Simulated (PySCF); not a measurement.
Gas-phase reaction: 2 SnH3Cl + SnCl4 = 3 SnH2 + 3 Cl2

Energies from PySCF (xtb for GFN2), thermal terms from the rigid-rotor harmonic-oscillator model, ideal gas at 1 bar. † marks an energy on the PBE0/def2-TZVP geometry and frequencies; other levels use their own. MP2 freezes the core. All species are closed-shell singlets. Sn: scalar-relativistic def2 core potential, no spin-orbit coupling. SnH3Cl, SnH2: computed as isolated molecules; such fragments, hydroxides, amides, oligomers or adducts are transient or little studied in the gas. MP2 isn't extrapolated to the basis-set limit; its ΔH°(298 K) is 1352.3 kJ in def2-SVP and 1300.2 kJ in def2-TZVPP. The harmonic model lacks anharmonicity and excited electronic states, which grow with temperature; levels with a mode under 35 cm⁻¹ are left out. Soft modes under 120 cm⁻¹ make the harmonic entropy rough for SnCl4.

```csv
level,"ΔE electronic, kJ","ΔH°(298 K), kJ","ΔS°(298 K), J/K","ΔG°(2500 K), kJ"
BLYP/def2-TZVP†,1091,1062,437,50
GFN2-xTB,661,634,421,-334
M06-2X/def2-TZVP†,1314,1285,437,273
MP2/def2-SVP†,1381,1352,437,340
PBE/def2-SVP,1220,1192,436,181
PBE/def2-TZVP†,1177,1148,437,136
PBE0/def2-TZVP,1248,1219,437,207
r2SCAN/def2-TZVP†,1297,1268,437,256
ωB97M-V/def2-TZVP†,1261,1232,437,219
```
ΔH° is lowest at GFN2-xTB and highest at MP2/def2-SVP†. No reference value is set beside these.
